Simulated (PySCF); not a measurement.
C4H5BO2, SMILES O1B(C=C)OC=C1.

Coordinates come from a ωB97X-D3(BJ)/def2-SVP optimisation. This is a generated structure with no PubChem entry under its InChIKey; it may be hypothetical. Other conformers were not sampled.

Two levels are set side by side: PBE/def2-TZVP (PySCF) and HF/def2-TZVP (PySCF). Same geometry, gas phase. Differences are taken from unrounded values.

```tsv
quantity	PBE
orbital gap (eV)	3.79
highest occupied level (eV)	-5.66
lowest empty level (eV)	-1.87
dipole moment (D)	0.88
mean polarisability (bohr³)	67.8
```

### Question
These are the PBE values. What does HF give? (The exact figures need the calculation; the answer reports its results.)

### Answer

| quantity | HF | PBE minus HF |
|---|---|---|
| orbital gap (eV) | 11.89 | -8.10 |
| highest occupied level (eV) | -9.11 | 3.45 |
| lowest empty level (eV) | 2.79 | -4.66 |
| dipole moment (D) | 0.71 | 0.17 |
| mean polarisability (bohr³) | 60.9 | 6.9 |

Without exact exchange PBE keeps part of each electron's self-repulsion, which lifts occupied levels and narrows the gap. PBE's more diffuse valence density responds more strongly to a field. Differences between two approximate levels are no errors against the true value.

Rough cost on one machine, each run with all the roots and properties that it gave: HF against PBE about 1/2.
